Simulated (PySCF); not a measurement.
Gas-phase reaction: As4 + 4 NH3 → 4 AsH3 + 2 N2

Computed with PySCF and rigid-rotor harmonic-oscillator thermochemistry at 1 bar. † marks an energy on the PBE0/def2-TZVP geometry and frequencies. CCSD(T) freezes the core. All species are closed-shell singlets. As: all electrons, no relativistic terms. CCSD(T) isn't extrapolated to the basis-set limit.

PBE0/def2-SVP† gives ΔH°(298 K) = 250 kJ.

Task: What do r2SCAN/def2-TZVP†, PBE/def2-TZVP†, CCSD(T)/def2-TZVPP† give?

Result: r2SCAN/def2-TZVP†: 299 kJ; PBE/def2-TZVP†: 311 kJ; CCSD(T)/def2-TZVPP†: 238 kJ. For scale, ΔH°(298 K) is 250 kJ at this level, 234 kJ at ωB97M-V/def2-TZVP†, and runs from -23 to 408 kJ over the 19 levels computed.
